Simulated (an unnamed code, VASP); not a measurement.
# WS2: VASP beside the unnamed code

Aim: how closely do two programs agree when they are given the same cell, functional and k mesh? The cell is generated by rule, not measured, and may not be a known phase. The cell comes out of the VASP series on this material, whose earlier steps may have relaxed, scaled or displaced it; both programs get it as it stands.

Main program and level: unnamed code; plane waves, with VASP 6.6.1 beside it; band structure at PBEsol, spin-orbit coupling.

The structure was built from a prototype and need not be the compound's stable phase.

## 1. Set-up

It takes space group Fm-3m (No. 225, cubic). The conventional cell has a = 6.004 Å, b = 6.004 Å, c = 6.004 Å, α = 90.00°, β = 90.00°, γ = 90.00°. Nearest to W lie 8 S at 2.60 Å. S has 4 W at 2.60 Å nearest. Farther neighbours and most contacts between anions are not listed.

Coordinates:

```xyz
3
Lattice="0.0000 3.0022 3.0022 3.0022 0.0000 3.0022 3.0022 3.0022 0.0000" Properties=species:S:1:pos:R:3 pbc="T T T"
W     0.0000    0.0000    0.0000
S     1.5011    1.5011    1.5011
S     4.5033    4.5033    4.5033
```

## 2. VASP: band structure, PBEsol, spin-orbit coupling

The same path points are solved in both programs, so levels can be compared one by one.

Lines of VASP's logs that name or quote its potential files are left out.

Contents of INCAR:

```
SYSTEM = WS2
PREC = Accurate
ENCUT = 400
EDIFF = 1E-06
NELM = 100
ISMEAR = 0
SIGMA = 0.02
LREAL = .FALSE.
ALGO = Normal
GGA = PS
LNONCOLLINEAR = .TRUE.
MAGMOM = 0 0 0 0 0 0 0 0 0
NBANDS = 30
GGA_COMPAT = .FALSE.
LASPH = .TRUE.
LSORBIT = .TRUE.
LMAXMIX = 4
LORBIT = 11
LWAVE = .FALSE.
LCHARG = .FALSE.
KPAR = 4
ISIF = 2
```

Contents of POSCAR:

```
WS2
1.0
    0.0000000000      3.0022200000      3.0022200000
    3.0022200000      0.0000000000      3.0022200000
    3.0022200000      3.0022200000      0.0000000000
W S
1 2
Direct
    0.0000000000      0.0000000000      0.0000000000
    0.2500000000      0.2500000000      0.2500000000
    0.7500000000      0.7500000000      0.7500000000
```

Contents of KPOINTS:

```
Automatic mesh
0
Gamma
8 8 8
0 0 0
```

Contents of KPOINTS_OPT:

```
Line mode
16
Line-mode
Reciprocal
  0.00000000   0.00000000   0.00000000 GAMMA
  0.50000000   0.00000000   0.50000000 X

  0.50000000   0.00000000   0.50000000 X
  0.50000000   0.25000000   0.75000000 W

  0.50000000   0.25000000   0.75000000 W
  0.37500000   0.37500000   0.75000000 K

  0.37500000   0.37500000   0.75000000 K
  0.00000000   0.00000000   0.00000000 GAMMA

  0.00000000   0.00000000   0.00000000 GAMMA
  0.50000000   0.50000000   0.50000000 L

  0.50000000   0.50000000   0.50000000 L
  0.62500000   0.25000000   0.62500000 U

  0.62500000   0.25000000   0.62500000 U
  0.50000000   0.25000000   0.75000000 W

  0.50000000   0.25000000   0.75000000 W
  0.50000000   0.50000000   0.50000000 L

  0.50000000   0.50000000   0.50000000 L
  0.37500000   0.37500000   0.75000000 K

  0.62500000   0.25000000   0.62500000 U
  0.50000000   0.00000000   0.50000000 X
```

The projector-augmented-wave data sets are W and S (PBE family, release 64).

Run with:

```sh
> mpirun -np 4 vasp_ncl
```

Numbers of over 12 decimals in the logs are rounded to 6 here.

What it wrote:

```text
[banner, memory and clock lines left out]
running    4 mpi-ranks, on    1 nodes
 distrk:  each k-point on    1 cores,    4 groups
 distr:  one band on    1 cores,    1 groups

 POSCAR found type information on POSCAR W S
 POSCAR found :  2 types and       3 ions
|                                                                             |
|               ----> ADVICE to this user running VASP <----                  |
|                                                                             |
|     You enforced a specific xc type in the INCAR file but a different       |
|     [... a line on the potential file left out ...]
|     I HOPE YOU KNOW WHAT YOU ARE DOING!                                     |
|                                                                             |

 LDA part: xc-table for (Slater+PW92), standard interpolation
 POSCAR, INCAR and KPOINTS ok, starting setup
 FFT: planning ... GRIDC
 FFT: planning ... GRID_SOFT
 FFT: planning ... GRID
 WAVECAR not read
 entering main loop
       N       E                     dE             d eps       ncg     rms          rms(c)
DAV:   1     0.642705047605E+02    0.64271E+02   -0.67433E+03  1772   0.855E+02
DAV:   2    -0.181748766578E+02   -0.82445E+02   -0.77518E+02  2146   0.208E+02
DAV:   3    -0.244080148585E+02   -0.62331E+01   -0.60266E+01  2314   0.541E+01
DAV:   4    -0.245372837837E+02   -0.12927E+00   -0.12879E+00  2246   0.841E+00
DAV:   5    -0.245401050506E+02   -0.28213E-02   -0.28203E-02  2288   0.119E+00    0.199E+01
DAV:   6    -0.231925879817E+02    0.13475E+01   -0.52925E+00  2410   0.151E+01    0.834E+00
DAV:   7    -0.229096812777E+02    0.28291E+00   -0.15576E+00  2354   0.925E+00    0.745E+00
DAV:   8    -0.228357570455E+02    0.73924E-01   -0.27582E-01  2236   0.380E+00    0.119E+00
DAV:   9    -0.228243264378E+02    0.11431E-01   -0.24510E-02  2138   0.121E+00    0.350E-01
DAV:  10    -0.228234287945E+02    0.89764E-03   -0.18888E-03  2220   0.249E-01    0.269E-01
DAV:  11    -0.228230165984E+02    0.41220E-03   -0.14045E-03  2064   0.219E-01    0.854E-02
DAV:  12    -0.228229659263E+02    0.50672E-04   -0.18511E-04  2358   0.779E-02    0.345E-02
DAV:  13    -0.228229709871E+02   -0.50608E-05   -0.70324E-06  1976   0.240E-02    0.301E-02
DAV:  14    -0.228229771319E+02   -0.61448E-05   -0.10455E-05  1992   0.211E-02    0.113E-02
DAV:  15    -0.228229737583E+02    0.33736E-05   -0.76366E-06  2298   0.190E-02    0.154E-03
DAV:  16    -0.228229738168E+02   -0.58485E-07   -0.56869E-07  1234   0.513E-03
   1 F= -.22822974E+02 E0= -.22822737E+02  d E =-.472825E-03  mag=     0.0000    -0.0000     0.0000
 Start KPOINTS_OPT (optional k-point list driver)
k-point batch [1-29\160]
       N       E                     dE             ncg
DAV:   1     0.283752838328E+04   -0.77179E+04     1756
DAV:   2     0.514758846781E+03   -0.23228E+04     2192
DAV:   3     0.351694573448E+03   -0.16306E+03     2234
DAV:   4     0.348367790457E+03   -0.33268E+01     2204
DAV:   5     0.348291853525E+03   -0.75937E-01     2288
DAV:   6     0.348289085244E+03   -0.27683E-02     2260
DAV:   7     0.348289011412E+03   -0.73833E-04     2298
DAV:   8     0.348289008655E+03   -0.27570E-05     1964
DAV:   9     0.348289008520E+03   -0.13498E-06     1446
[...]
k-point batch [146-160\160]
       N       E                     dE             ncg
DAV:   1     0.821368257467E+04   -0.65969E+04      908
DAV:   2     0.704808951282E+04   -0.11656E+04     1130
DAV:   3     0.696896137211E+04   -0.79128E+02     1154
DAV:   4     0.696748375953E+04   -0.14776E+01     1138
DAV:   5     0.696745366617E+04   -0.30093E-01     1176
DAV:   6     0.696745284813E+04   -0.81804E-03     1170
DAV:   7     0.696745282129E+04   -0.26832E-04     1176
DAV:   8     0.696745282030E+04   -0.99814E-06     1002
```

Hardware: 4 MPI ranks of Intel Xeon Platinum 8375C at 2.90GHz (Ice Lake), shared host.

Parts of OUTCAR (step 2):

```text
ion  position               nearest neighbor table
   1  0.000  0.000  0.000-   3 2.60   3 2.60   3 2.60   2 2.60   3 2.60   2 2.60   2 2.60   2 2.60

  LATTYP: Found a face centered cubic cell.
 ALAT       =     6.0044400000

 Subroutine GETGRP returns: Found 48 space group operations
 (whereof 48 operations were pure point group operations)

The static configuration has the point symmetry O_h .

 Found     29 irreducible k-points:

   k-points           NKPTS =     29   k-points in BZ     NKDIM =     29   number of bands    NBANDS=     30

   dimension x,y,z NGX =    28 NGY =   28 NGZ =   28
   dimension x,y,z NGXF=    56 NGYF=   56 NGZF=   56

   ENCUT  =  400.0 eV  29.40 Ry    5.42 a.u.   6.92  6.92  6.92*2*pi/ulx,y,z

   NELECT =      18.0000    total number of electrons

 k-points in reciprocal lattice and weights: Automatic mesh
   0.00000000  0.00000000  0.00000000       0.002
   0.12500000  0.00000000  0.00000000       0.016
   0.25000000  0.00000000  0.00000000       0.016
   0.37500000  0.00000000  0.00000000       0.016
   0.50000000  0.00000000  0.00000000       0.008
   0.12500000  0.12500000  0.00000000       0.012
   0.25000000  0.12500000  0.00000000       0.047
   0.37500000  0.12500000  0.00000000       0.047
   0.50000000  0.12500000  0.00000000       0.047
[...]
-0.37500000  0.50000000  0.12500000       0.023
  -0.25000000  0.50000000  0.25000000       0.012

 average (electrostatic) potential at core
       1 -39.7004       2 -85.9019       3 -85.9019

 E-fermi :   6.0994

 k-point     1 :       0.0000    0.0000    0.0000
  band No.  band energies     occupation
    ...
     16       5.2649      1.00000
     17       5.4766      1.00000
     18       5.4766      1.00000
     19       5.4766      1.00000
     20       5.4766      1.00000
     21      10.2022      0.00000
     22      10.2022      0.00000
     23      10.4733      0.00000
     24      10.4733      0.00000
     25      10.4733      0.00000
    ...

 k-point     2 :       0.1250    0.0000    0.0000
  band No.  band energies     occupation
    ...
     14       4.4451      1.00000
     15       4.7378      1.00000
     16       4.7378      1.00000
     17       6.0534      0.99944
     18       6.0534      0.99944
     19       6.2280      0.00000
     20       6.2280      0.00000
     21       9.0161      0.00000
     22       9.0161      0.00000
     23       9.9168      0.00000
    ...

 k-point     3 :       0.2500    0.0000    0.0000
  band No.  band energies     occupation
    ...
     12       3.4322      1.00000
     13       3.6174      1.00000
     14       3.6174      1.00000
     15       3.7255      1.00000
     16       3.7255      1.00000
     17       6.1866      0.00000
     18       6.1866      0.00000
     19       6.5023      0.00000
     20       6.5023      0.00000
     21       8.0151      0.00000
    ...

  Total       -4.5688905     -4.5688905     -4.5688905     -0.0000000     -0.0000000      0.0000000
  in kB     -135.2582592   -135.2582592   -135.2582592     -0.0000000     -0.0000000      0.0000000
  external PRESSURE =    -135.2582592 kB  Pullay stress =       0.0000000 kB

  energy-cutoff  :      400.00
  volume of cell :       54.12
      direct lattice vectors                 reciprocal lattice vectors
     0.000000000  3.002220000  3.002220000    -0.166543425  0.166543425  0.166543425
     3.002220000  0.000000000  3.002220000     0.166543425 -0.166543425  0.166543425
     3.002220000  3.002220000  0.000000000     0.166543425  0.166543425 -0.166543425

 POSITION                                       TOTAL-FORCE (eV/Angst)
 -----------------------------------------------------------------------------------
      0.00000      0.00000      0.00000         0.000000      0.000000      0.000000
      1.50111      1.50111      1.50111        -0.000000     -0.000000      0.000000
      4.50333      4.50333      4.50333         0.000000     -0.000000     -0.000000
 -----------------------------------------------------------------------------------
    total drift:                                0.000000     -0.000000     -0.000000

  FREE ENERGIE OF THE ION-ELECTRON SYSTEM (eV)
  ---------------------------------------------------
  free  energy   TOTEN  =       -22.8229738168 eV

  energy  without entropy=      -22.8225009917  energy(sigma->0) =      -22.82273740

 Spin-Orbit-Coupling matrix elements
 Ion:    1  E_soc:     -0.4409821
 Ion:    2  E_soc:     -0.0027979
 Ion:    3  E_soc:     -0.0027979

 total charge
# of ion       s       p       d       tot
------------------------------------------
    1        0.517   0.490   3.926   4.933
    2        1.350   2.272   0.000   3.622
    3        1.350   2.272   0.000   3.622
--------------------------------------------------
tot          3.216   5.035   3.926  12.177

 magnetization (x)
# of ion       s       p       d       tot
------------------------------------------
    1       -0.000  -0.000  -0.000  -0.000
    2        0.000  -0.000   0.000  -0.000
    3        0.000   0.000   0.000   0.000
--------------------------------------------------
tot          0.000   0.000  -0.000   0.000

 magnetization (y)
# of ion       s       p       d       tot
------------------------------------------
    1       -0.000  -0.000   0.000  -0.000
    2        0.000   0.000   0.000   0.000
    3        0.000   0.000   0.000   0.000
--------------------------------------------------
tot         -0.000   0.000   0.000   0.000

 magnetization (z)
# of ion       s       p       d       tot
------------------------------------------
    1       -0.000   0.000   0.000   0.000
    2        0.000   0.000   0.000   0.000
    3        0.000   0.000   0.000   0.000
--------------------------------------------------
tot         -0.000   0.000   0.000   0.000

[... 3 further parts left out ...]
```

This run has no spin polarisation, although W can carry a moment. The data set W keeps the semicore shell frozen, which is cheaper and a little less accurate.

(Continued in part 2 of 2.)

[Lines on the potential files, build, host, timing and source positions are cut from VASP's logs without a mark.]

[Logs are printed without paths, hosts, clocks, repeated set-up lines and the standing remarks that a program may print on its own settings, such as how far it seeks lower states.]

[Hosts, paths, dates, database ids (printed as entryN), source tags and the programs' standing remarks are cut or masked in the printed files.]
